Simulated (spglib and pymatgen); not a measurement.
Space group P6₃/mcm (No. 193); a = 8.090 Å, b = 8.090 Å, c = 5.770 Å, α = 90.00°, β = 90.00°, γ = 120.00°

| atom | site | symmetry | x | y | z |
|---|---|---|---|---|---|
| Zr | 4d | 3.2 | 0.3333 | 0.6667 | 0.0000 |
| Zr | 6g | m2m | 0.2427 | 0.2427 | 0.2500 |
| Ga | 6g | m2m | 0.6075 | 0.6075 | 0.2500 |

The cell is strained by -3 % along [100]; perpendicular directions and fractional coordinates are kept.

Give the symmetry of the changed crystal and its independent sites.

Orthorhombic, point group mmm (order 8, from 24), Pearson symbol oS32. Geometry alone; nothing is said of energy. Sites in one of the equivalent settings:

Space group Cmcm (No. 63); a = 14.0123 Å, b = 7.8473 Å, c = 5.7696 Å, α = β = γ = 90.00°

```json
[
 {"atom": "Zr", "site": "8e", "symmetry": "2..", "x": "0.3333", "y": "0.0000", "z": "0.0000"},
 {"atom": "Zr", "site": "4c", "symmetry": "m2m", "x": "0.0000", "y": "0.2427", "z": "0.2500"},
 {"atom": "Zr", "site": "8g", "symmetry": "..m", "x": "0.1213", "y": "0.1213", "z": "0.7500"},
 {"atom": "Ga", "site": "4c", "symmetry": "m2m", "x": "0.0000", "y": "0.6075", "z": "0.2500"},
 {"atom": "Ga", "site": "8g", "symmetry": "..m", "x": "0.1962", "y": "0.1962", "z": "0.2500"}
]
```

Structure: Materials Project mp-1106169, relaxed with DFT. By spglib and pymatgen, symprec 0.01 Å.
